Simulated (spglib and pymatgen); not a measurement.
Space group P2₁/c (No. 14); a = 5.070 Å, b = 6.031 Å, c = 10.500 Å, α = γ = 90.00°, β = 92.74°

| atom | site | symmetry | x | y | z |
|---|---|---|---|---|---|
| Cu | 4e | 1 | 0.2509 | 0.5005 | 0.0838 |
| Cu | 2a | -1 | 0.0000 | 0.0000 | 0.0000 |
| H | 4e | 1 | 0.1793 | 0.2005 | 0.3751 |
| C | 4e | 1 | 0.6666 | 0.1938 | 0.1809 |
| O | 4e | 1 | 0.5686 | 0.1974 | 0.2919 |
| O | 4e | 1 | 0.0688 | 0.1915 | 0.4498 |
| O | 4e | 1 | 0.1143 | 0.5865 | 0.3335 |
| O | 4e | 1 | 0.5512 | 0.2944 | 0.0845 |

Task: Expand the sites to the full conventional cell.

Result: 30 atoms, in fractional coordinates:

```tsv
atom	x	y	z
Cu	0.2509	0.5005	0.0838
Cu	0.2509	0.9995	0.5838
Cu	0.7491	0.0005	0.4162
Cu	0.7491	0.4995	0.9162
Cu	0.0000	0.0000	0.0000
Cu	0.0000	0.5000	0.5000
H	0.1793	0.2005	0.3751
H	0.1793	0.2995	0.8751
H	0.8207	0.7005	0.1249
H	0.8207	0.7995	0.6249
C	0.3333	0.6938	0.3191
C	0.3333	0.8062	0.8191
C	0.6667	0.1938	0.1809
C	0.6667	0.3062	0.6809
O	0.4314	0.6974	0.2081
O	0.4314	0.8026	0.7081
O	0.5686	0.1974	0.2919
O	0.5686	0.3026	0.7919
O	0.0688	0.1915	0.4498
O	0.0688	0.3085	0.9498
O	0.9312	0.6915	0.0502
O	0.9312	0.8085	0.5502
O	0.1143	0.5865	0.3335
O	0.1143	0.9135	0.8335
O	0.8857	0.0865	0.1665
O	0.8857	0.4135	0.6665
O	0.4488	0.7056	0.9155
O	0.4488	0.7944	0.4155
O	0.5512	0.2056	0.5845
O	0.5512	0.2944	0.0845
```

Coordinates from mp-23733 of the Materials Project (computed, not measured). (spglib and pymatgen; tolerance 0.01 Å.)
